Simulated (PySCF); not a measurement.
Gas-phase reaction: 2 Te(CH3)2 ⇌ 2 H2Te + C4H8 (isobutene)

Energies from PySCF (xtb for GFN2), thermal terms from the rigid-rotor harmonic-oscillator model, ideal gas at 1 bar. † marks an energy on the PBE0/def2-TZVP geometry and frequencies; other levels use their own. All species are closed-shell singlets. Te: scalar-relativistic def2 core potential, no spin-orbit coupling.

r2SCAN/def2-TZVP† gives ΔH°(298 K) = 70 kJ.

**Question.** What do GFN2-xTB, ωB97M-V/def2-TZVP†, ωB97X-V/def2-TZVP† give?

**Answer.** GFN2-xTB: -45 kJ; ωB97M-V/def2-TZVP†: 64 kJ; ωB97X-V/def2-TZVP†: 70 kJ. For scale, ΔH°(298 K) is 70 kJ at this level, 64 kJ at ωB97M-V/def2-TZVP†, and runs from -45 to 92 kJ over the 17 levels computed.
